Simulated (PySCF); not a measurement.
PySCF input file for hydroxy(silylmethyl)silane (CH₈OSi₂), SMILES [SiH2](C[SiH3])O, r2SCAN-D4/def2-SVP. Geometry optimised at r2SCAN-D4/def2-SVP. One conformer was computed; it need not be the lowest.

```python
import numpy as np
from pyscf import gto, scf, dft, df
from pyscf.hessian import thermo

mol = gto.M(
    atom='''
    O     2.49729107    0.52744453    0.20154909
    Si    0.84897585    0.64741923    0.44515102
    C    -0.12725086   -0.59534616   -0.56743696
    Si   -1.98191552   -0.64118829   -0.23790579
    H     2.82988234    0.80870840   -0.65814226
    H     0.35629073    2.02225128    0.10752336
    H     0.64949830    0.38152215    1.89554522
    H     0.02327843   -0.38984010   -1.64367795
    H     0.28570520   -1.60305059   -0.37660288
    H    -2.25021167   -0.98704504    1.19113805
    H    -2.65112954   -1.65917950   -1.10413827
    H    -2.59698159    0.69192094   -0.52084930
    ''',
    basis='def2-SVP',
    charge=0,
    spin=0,
    max_memory=1600,
    verbose=3,
)
mf = dft.RKS(mol, xc='r2scan').density_fit(auxbasis='def2-universal-jkfit')
mf.disp = 'd4'
mf.grids.level = 4
mf.conv_tol = 1e-11
mf.max_cycle = 100
mf.kernel()

# [left out here: the lines that compute and print the analytic Hessian (its translational invariance restored by hand, since the grid's response is missing), thermochemistry and intensities]
```

Log of the run:

```
converged SCF energy = -696.778697522633

WARN: MGGA Hessian is sensitive to dft grids. grids.level 4 may not be dense enough.


WARN: DFTD4 does not support analytical Hessian, using finite difference.


WARN: Mole.unit (angstrom) is changed to Bohr

Mode                                 0                   1                   2
Irrep
Freq [cm^-1]                       48.6857            119.6835            131.7518
Reduced mass [au]                   2.2328              1.2804              3.0948
Force const [Dyne/A]                0.0031              0.0108              0.0317
Char temp [K]                      70.0479            172.1979            189.5615
Normal mode                   x     y     z       x     y     z       x     y     z
       0   O                -0.00  0.08 -0.09    0.00 -0.05  0.02   -0.01  0.06  0.07
       1  Si                 0.01 -0.05  0.06    0.01  0.01  0.01   -0.04 -0.06 -0.05
       2   C                 0.01 -0.06  0.07   -0.02  0.09 -0.07    0.02 -0.07 -0.09
       3  Si                -0.01  0.03 -0.04   -0.00 -0.02  0.01    0.04  0.05  0.04
       4   H                -0.09  0.19 -0.09    0.03 -0.00  0.04    0.06  0.25  0.16
       5   H                -0.11 -0.06  0.17    0.07  0.05  0.09   -0.09 -0.08 -0.05
       6   H                 0.14 -0.15  0.06   -0.02 -0.07 -0.01   -0.13 -0.11 -0.07
       7   H                 0.07 -0.12  0.07   -0.07  0.16 -0.06   -0.02 -0.06 -0.10
       8   H                -0.03 -0.07  0.13    0.03  0.09 -0.14   -0.01 -0.08 -0.10
       9   H                -0.12  0.30  0.01    0.08  0.39  0.13    0.14  0.16  0.09
      10   H                 0.02 -0.11  0.10    0.09 -0.38  0.36   -0.10  0.04  0.17
      11   H                 0.04 -0.00 -0.32   -0.17 -0.19 -0.39    0.11  0.07  0.02
Mode                                 3                   4                   5
Irrep
Freq [cm^-1]                      190.4650            260.0270            454.8647
[...]
Reduced mass [au]                   1.4581              1.4924              1.1763
Force const [Dyne/A]                0.6091              0.6976              0.5640
Char temp [K]                    1211.4550           1281.5339           1297.9371
Normal mode                   x     y     z       x     y     z       x     y     z
       0   O                -0.07  0.02 -0.00    0.10  0.01 -0.07    0.03  0.01 -0.00
       1  Si                 0.03  0.01 -0.01   -0.05 -0.01  0.03   -0.05 -0.02 -0.01
       2   C                 0.02 -0.09  0.08   -0.00  0.01  0.01   -0.03 -0.04 -0.03
       3  Si                -0.00  0.02 -0.02    0.00 -0.00 -0.00   -0.02  0.01  0.01
       4   H                 0.04 -0.06  0.02    0.51 -0.12  0.06    0.13 -0.02  0.02
       5   H                 0.44  0.19  0.13   -0.09 -0.02  0.02    0.36  0.22  0.34
       6   H                -0.30 -0.23 -0.10   -0.60  0.01 -0.04    0.23  0.40  0.12
       7   H                -0.16  0.19  0.10    0.05  0.04  0.03    0.10  0.03  0.00
       8   H                 0.09 -0.12 -0.24   -0.02  0.00 -0.01    0.11  0.02  0.00
       9   H                 0.18 -0.07 -0.01   -0.03  0.00 -0.00    0.26 -0.08  0.03
      10   H                 0.00 -0.10  0.11   -0.02  0.00  0.02    0.32 -0.08 -0.14
      11   H                -0.19 -0.04  0.11    0.01  0.00  0.01    0.22  0.08 -0.12
Mode                                15                  16                  17
Irrep
Freq [cm^-1]                      937.1382            945.9024            950.5860
Reduced mass [au]                   1.2219              1.0415              1.0325
Force const [Dyne/A]                0.6323              0.5491              0.5497
Char temp [K]                    1348.3332           1360.9429           1367.6816
Normal mode                   x     y     z       x     y     z       x     y     z
       0   O                 0.04  0.01 -0.00    0.00 -0.00  0.00    0.00  0.00 -0.00
       1  Si                -0.05 -0.01  0.00    0.00 -0.00 -0.00   -0.00  0.00 -0.00
       2   C                -0.01 -0.02 -0.02   -0.01 -0.00 -0.00    0.00 -0.01  0.01
       3  Si                 0.04  0.01 -0.01    0.01  0.02  0.02    0.01 -0.02  0.02
       4   H                 0.08 -0.02  0.00   -0.03  0.01 -0.01    0.01 -0.00 -0.00
       5   H                 0.34  0.12 -0.01   -0.03 -0.00  0.05    0.02  0.01  0.03
       6   H                 0.31  0.04  0.06   -0.02  0.05  0.00   -0.02  0.00 -0.00
       7   H                 0.09  0.06  0.02    0.02  0.03  0.01   -0.02  0.03  0.02
       8   H                 0.11  0.04  0.03    0.03  0.02  0.03    0.03 -0.01 -0.02
       9   H                -0.46  0.07 -0.08    0.02 -0.64 -0.15    0.28  0.29  0.13
      10   H                -0.26  0.06  0.15   -0.32  0.06  0.21   -0.14  0.51 -0.49
      11   H                -0.41 -0.16  0.19   -0.03 -0.13 -0.59   -0.33 -0.23 -0.32
Mode                                18                  19                  20
Irrep
Freq [cm^-1]                      954.8740           1016.8751           1067.9561
Reduced mass [au]                   1.1346              1.0550              1.6559
Force const [Dyne/A]                0.6095              0.6427              1.1127
Char temp [K]                    1373.8511           1463.0568           1536.5510
Normal mode                   x     y     z       x     y     z       x     y     z
       0   O                 0.02  0.00 -0.01   -0.00 -0.00  0.01   -0.01  0.00  0.01
       1  Si                -0.04  0.02  0.03   -0.00  0.02 -0.02    0.04  0.01  0.00
       2   C                -0.00 -0.02 -0.02    0.00  0.00 -0.00   -0.15 -0.07 -0.04
       3  Si                -0.02  0.01  0.01    0.00 -0.02  0.02    0.01  0.01  0.01
       4   H                 0.14 -0.05  0.02   -0.08  0.01 -0.02   -0.06  0.00 -0.01
       5   H                 0.24 -0.03 -0.57    0.07  0.08  0.14   -0.18 -0.07 -0.02
       6   H                 0.27 -0.53 -0.04   -0.03 -0.12 -0.05   -0.15 -0.06 -0.03
       7   H                 0.06  0.04  0.00    0.58  0.26  0.13    0.44  0.18  0.09
       8   H                 0.03  0.00  0.01   -0.58 -0.26 -0.14    0.43  0.19  0.08
       9   H                 0.16 -0.10  0.02   -0.15  0.04 -0.00   -0.07  0.01 -0.01
      10   H                 0.16 -0.03 -0.08   -0.01  0.04 -0.04    0.15 -0.03 -0.06
      11   H                 0.13  0.04 -0.15    0.13  0.03 -0.07   -0.06 -0.02  0.03
Mode                                21                  22                  23
Irrep
Freq [cm^-1]                     1372.0060           2190.1614           2217.3871
Reduced mass [au]                   1.0898              1.0394              1.0265
Force const [Dyne/A]                1.2086              2.9376              2.9736
Char temp [K]                    1974.0111           3151.1547           3190.3264
Normal mode                   x     y     z       x     y     z       x     y     z
       0   O                 0.00  0.00  0.00    0.00 -0.00  0.00   -0.00 -0.00 -0.00
       1  Si                -0.01 -0.00  0.00    0.01 -0.03  0.01   -0.00  0.00 -0.00
       2   C                -0.03  0.05  0.06   -0.00 -0.00  0.00   -0.00 -0.00 -0.00
       3  Si                 0.00  0.00  0.00   -0.00  0.00 -0.00   -0.02 -0.01 -0.01
       4   H                 0.00 -0.00 -0.00    0.00 -0.00 -0.00    0.00  0.00  0.00
       5   H                 0.02  0.00 -0.01   -0.32  0.89 -0.22    0.03 -0.09  0.02
       6   H                 0.02 -0.01  0.00   -0.00 -0.02  0.01   -0.01 -0.01  0.05
       7   H                 0.28 -0.61 -0.04   -0.00 -0.00  0.00   -0.00  0.00 -0.00
       8   H                 0.16 -0.02 -0.66   -0.00 -0.01 -0.00   -0.00 -0.00  0.00
       9   H                -0.00 -0.02 -0.01   -0.00  0.01 -0.02    0.05  0.06 -0.29
      10   H                -0.00  0.01  0.01    0.01  0.03  0.02    0.38  0.59  0.51
      11   H                -0.01 -0.01 -0.02    0.06 -0.13  0.03    0.14 -0.32  0.06
Mode                                24                  25                  26
Irrep
Freq [cm^-1]                     2219.6517           2222.4144           2251.7897
Reduced mass [au]                   1.0461              1.0484              1.0409
Force const [Dyne/A]                3.0365              3.0509              3.1095
Char temp [K]                    3193.5846           3197.5595           3239.8240
Normal mode                   x     y     z       x     y     z       x     y     z
       0   O                 0.00  0.00  0.00    0.00 -0.00  0.00   -0.00 -0.00  0.00
       1  Si                 0.00 -0.00  0.00   -0.00  0.00  0.00   -0.00 -0.01  0.03
       2   C                -0.00 -0.00  0.00   -0.00  0.00 -0.00    0.00 -0.00  0.00
       3  Si                 0.01 -0.03 -0.01   -0.00  0.01 -0.04   -0.00 -0.00  0.00
       4   H                -0.00 -0.00 -0.00   -0.00  0.00  0.00   -0.00  0.00  0.00
       5   H                -0.04  0.10 -0.02    0.01 -0.03  0.01   -0.00  0.00  0.01
       6   H                 0.00  0.01 -0.02    0.01  0.02 -0.11    0.13  0.18 -0.95
       7   H                 0.00 -0.00  0.00    0.01  0.00 -0.00    0.00  0.00  0.01
       8   H                 0.01 -0.00 -0.00   -0.00  0.00 -0.00    0.00 -0.00  0.00
       9   H                -0.04 -0.07  0.21   -0.16 -0.21  0.86    0.02  0.03 -0.12
      10   H                 0.19  0.28  0.25    0.08  0.13  0.09    0.01  0.01  0.01
      11   H                -0.35  0.75 -0.17    0.13 -0.29  0.05    0.00 -0.01  0.00
Mode                                27                  28                  29
Irrep
Freq [cm^-1]                     3032.7195           3100.5588           3888.7526
Reduced mass [au]                   1.0604              1.1018              1.0669
Force const [Dyne/A]                5.7462              6.2410              9.5061
Char temp [K]                    4363.4082           4461.0138           5595.0491
Normal mode                   x     y     z       x     y     z       x     y     z
       0   O                -0.00  0.00  0.00    0.00 -0.00  0.00   -0.02 -0.02  0.05
       1  Si                 0.00  0.00  0.00   -0.00  0.00 -0.00    0.00 -0.00  0.00
       2   C                 0.03 -0.04 -0.05   -0.01  0.06 -0.06    0.00  0.00 -0.00
       3  Si                -0.00 -0.00 -0.00   -0.00  0.00 -0.00   -0.00  0.00  0.00
       4   H                -0.00 -0.00 -0.00   -0.00 -0.00  0.00    0.35  0.28 -0.86
       5   H                -0.00 -0.00 -0.00    0.00 -0.00  0.00    0.00 -0.00 -0.00
       6   H                -0.00 -0.00  0.00    0.00 -0.00  0.00   -0.00  0.00 -0.00
       7   H                -0.09 -0.15  0.70   -0.09 -0.11  0.62   -0.00 -0.00  0.00
       8   H                -0.24  0.59 -0.13    0.26 -0.64  0.11   -0.00 -0.00 -0.00
       9   H                 0.00  0.00  0.00   -0.00 -0.00  0.00    0.00  0.00 -0.00
      10   H                 0.00  0.00  0.00    0.00 -0.00  0.00    0.00  0.00  0.00
      11   H                -0.00  0.00  0.00    0.00 -0.00  0.00    0.00 -0.00  0.00
temperature 298.1500 [K]
pressure 101325.00 [Pa]
Rotational constants [GHz] 15.32344 1.69151 1.60238
Symmetry number 1
Zero-point energy (ZPE) 0.08268 [Eh]   217064.992 [J/mol]
                           tot       elec      trans        rot        vib
Entropy [J/mol/K]       354.517      0.000    165.173    110.670     78.673
Cv [J/mol/K]            109.524      0.000     12.472     12.472     84.581
Cp [J/mol/K]            117.838      0.000     20.786     12.472     84.581
Internal energy [J/mol]                      3718.434   3718.434 229450.989
Internal energy [Eh]   -696.68847  -696.77870
Enthalpy [J/mol]                             6197.391   3718.434 229450.989
Enthalpy [Eh]          -696.68753
Gibbs free energy [J/mol]                  -43048.999 -29277.910 205994.516
Gibbs free energy [Eh] -696.72779
mode   freq/cm-1   IR/(km/mol)
   1       48.69         1.403
   2      119.68         1.303
   3      131.75         1.915
   4      190.47        95.725
   5      260.03        32.119
   6      454.86         4.119
   7      543.50         5.867
   8      552.33         0.201
   9      690.75        99.389
  10      713.84        60.547
  11      758.22        55.328
  12      822.71       245.463
  13      842.00        54.809
  14      890.71        29.263
  15      902.11       282.757
  16      937.14         9.931
  17      945.90        53.207
  18      950.59        30.262
  19      954.87       156.046
  20     1016.88         1.466
  21     1067.96       170.511
  22     1372.01         7.308
  23     2190.16       113.448
  24     2217.39        98.856
  25     2219.65       128.261
  26     2222.41        90.146
  27     2251.79       126.749
  28     3032.72         1.226
  29     3100.56         0.484
  30     3888.75        96.480
max |gradient| / (hartree/bohr): 0.0002542439780247459
APT charges: [-0.8675  1.472  -0.6768  1.0416  0.3112 -0.3001 -0.2681  0.0208  0.0274
 -0.246  -0.2655 -0.2475]
```

Self-consistency was reached.
